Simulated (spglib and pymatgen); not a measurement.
# Eu$_{2}$BBrN$_{2}$ in R-3m

Space group R-3m, hexagonal axes (No. 166); a = 4.0595 Å, b = 4.0595 Å, c = 26.7461 Å, α = 90.00°, β = 90.00°, γ = 120.00°

```csv
atom,site,symmetry,x,y,z
Eu,6c,3m,0.0000,0.0000,0.2482
B,3b,-3m,0.0000,0.0000,0.5000
Br,3a,-3m,0.0000,0.0000,0.0000
N,6c,3m,0.0000,0.0000,0.4494
```

Problem. Expand the sites to the full conventional cell.

Solution. 18 atoms, in fractional coordinates:

```
atom       x       y       z
----  ------  ------  ------
Eu    0.0000  0.0000  0.2482
Eu    0.0000  0.0000  0.7518
Eu    0.3333  0.6667  0.4185
Eu    0.3333  0.6667  0.9149
Eu    0.6667  0.3333  0.0851
Eu    0.6667  0.3333  0.5815
B     0.0000  0.0000  0.5000
B     0.3333  0.6667  0.1667
B     0.6667  0.3333  0.8333
Br    0.0000  0.0000  0.0000
Br    0.3333  0.6667  0.6667
Br    0.6667  0.3333  0.3333
N     0.0000  0.0000  0.4494
N     0.0000  0.0000  0.5506
N     0.3333  0.6667  0.1161
N     0.3333  0.6667  0.2173
N     0.6667  0.3333  0.7827
N     0.6667  0.3333  0.8839
```

Coordinates from mp-1077381 of the Materials Project (computed, not measured). Worked out with spglib and pymatgen to 0.01 Å.
